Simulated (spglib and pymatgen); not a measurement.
# KGd(WO4)2 in C2/c

Space group C2/c (No. 15); a = 8.5364 Å, b = 10.3013 Å, c = 7.6003 Å, α = γ = 90.00°, β = 90.20°

```tsv
atom	site	symmetry	x	y	z
K	4e	2	0.0000	0.6816	0.2500
Gd	4e	2	0.0000	0.2541	0.2500
W	8f	1	0.3078	0.4991	0.0023
O	8f	1	0.1800	0.0645	0.2487
O	8f	1	0.1682	0.3762	0.4336
O	8f	1	0.0021	0.1202	0.5224
O	8f	1	0.1771	0.3687	0.0726
```

Q: Expand the sites to the full conventional cell.

A: 48 atoms, in fractional coordinates:

```csv
atom,x,y,z
K,0.0000,0.3184,0.7500
K,0.0000,0.6816,0.2500
K,0.5000,0.1816,0.2500
K,0.5000,0.8184,0.7500
Gd,0.0000,0.2541,0.2500
Gd,0.0000,0.7459,0.7500
Gd,0.5000,0.2459,0.7500
Gd,0.5000,0.7541,0.2500
W,0.1922,0.0009,0.9977
W,0.1922,0.9991,0.4977
W,0.3078,0.4991,0.0023
W,0.3078,0.5009,0.5023
W,0.6922,0.4991,0.4977
W,0.6922,0.5009,0.9977
W,0.8078,0.0009,0.5023
W,0.8078,0.9991,0.0023
O,0.1800,0.0645,0.2487
O,0.1800,0.9355,0.7487
O,0.3200,0.4355,0.7513
O,0.3200,0.5645,0.2513
O,0.6800,0.4355,0.7487
O,0.6800,0.5645,0.2487
O,0.8200,0.0645,0.2513
O,0.8200,0.9355,0.7513
O,0.1682,0.3762,0.4336
O,0.1682,0.6238,0.9336
O,0.3318,0.1238,0.5664
O,0.3318,0.8762,0.0664
O,0.6682,0.1238,0.9336
O,0.6682,0.8762,0.4336
O,0.8318,0.3762,0.0664
O,0.8318,0.6238,0.5664
O,0.0021,0.1202,0.5224
O,0.0021,0.8798,0.0224
O,0.4979,0.3798,0.4776
O,0.4979,0.6202,0.9776
O,0.5021,0.3798,0.0224
O,0.5021,0.6202,0.5224
O,0.9979,0.1202,0.9776
O,0.9979,0.8798,0.4776
O,0.1771,0.3687,0.0726
O,0.1771,0.6313,0.5726
O,0.3229,0.1313,0.9274
O,0.3229,0.8687,0.4274
O,0.6771,0.1313,0.5726
O,0.6771,0.8687,0.0726
O,0.8229,0.3687,0.4274
O,0.8229,0.6313,0.9274
```

Coordinates from mp-553938 of the Materials Project (computed, not measured). By spglib and pymatgen, symprec 0.01 Å.
